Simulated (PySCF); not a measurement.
Gas-phase reaction: 2 CH3GeH3 + Ge2O2 + 5 GeH4 = 2 CH3OH + 3 Ge3H8

Energies from PySCF, thermal terms from the rigid-rotor harmonic-oscillator model, ideal gas at 1 bar. † marks an energy on the PBE0/def2-TZVP geometry and frequencies; other levels use their own. MP2 freezes the core. 6-31G* has spherical d functions here. All species are closed-shell singlets. B3LYP is the form with VWN-RPA correlation. Ge: all electrons, no relativistic terms. Ge2O2: computed as isolated molecules; such fragments, hydroxides, amides, oligomers or adducts are transient or little studied in the gas. MP2 isn't extrapolated to the basis-set limit.

HF/def2-TZVP† gives ΔH°(298 K) = 66 kJ.

Problem. What do HF/6-31G*, MP2/def2-SVP†, B3LYP/6-31G* give?

Solution. HF/6-31G*: 20 kJ; MP2/def2-SVP†: 26 kJ; B3LYP/6-31G*: 49 kJ. For scale, ΔH°(298 K) is 66 kJ at this level, 32 kJ at ωB97M-V/def2-TZVP†, and runs from -80 to 104 kJ over the 18 levels computed.
